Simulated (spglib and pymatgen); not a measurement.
```
CELL_PARAMETERS angstrom
      8.55115     0.00000     0.00000
     -4.27557     7.40551     0.00000
      0.00000     0.00000     5.83921
ATOMIC_POSITIONS crystal
  Zr 0.33333 0.66667 0.50000
  Zr 0.66667 0.33333 0.50000
  Zr 0.66667 0.33333 0.00000
  Zr 0.33333 0.66667 0.00000
  Zr 0.77139 0.00000 0.25000
  Zr 0.22861 0.00000 0.75000
  Zr 0.77139 0.77139 0.75000
  Zr 0.22861 0.22861 0.25000
  Zr 0.00000 0.77139 0.25000
  Zr 0.00000 0.22861 0.75000
  Sn 0.39886 0.00000 0.25000
  Sn 0.60114 0.00000 0.75000
  Sn 0.39886 0.39886 0.75000
  Sn 0.60114 0.60114 0.25000
  Sn 0.00000 0.39886 0.25000
  Sn 0.00000 0.60114 0.75000
  B  0.00000 0.00000 0.50000
  B  0.00000 0.00000 0.00000
```

Problem. Give it as an XYZ file.

Solution. 
```xyz
18
Lattice="8.5511 0.0000 0.0000 -4.2756 7.4055 0.0000 0.0000 0.0000 5.8392" Properties=species:S:1:pos:R:3 pbc="T T T"
Zr     0.0000     4.9370     2.9196
Zr     4.2756     2.4685     2.9196
Zr     4.2756     2.4685     0.0000
Zr     0.0000     4.9370     0.0000
Zr     6.5963     0.0000     1.4598
Zr     1.9549     0.0000     4.3794
Zr     3.2981     5.7125     4.3794
Zr     0.9774     1.6930     1.4598
Zr    -3.2981     5.7125     1.4598
Zr    -0.9774     1.6930     4.3794
Sn     3.4107     0.0000     1.4598
Sn     5.1404     0.0000     4.3794
Sn     1.7054     2.9538     4.3794
Sn     2.5702     4.4518     1.4598
Sn    -1.7054     2.9538     1.4598
Sn    -2.5702     4.4518     4.3794
B      0.0000     0.0000     2.9196
B      0.0000     0.0000     0.0000
```

The structure is the DFT-relaxed one (GGA, GGA+U or r2SCAN) of Materials Project entry mp-1188408. (spglib and pymatgen; tolerance 0.01 Å.)
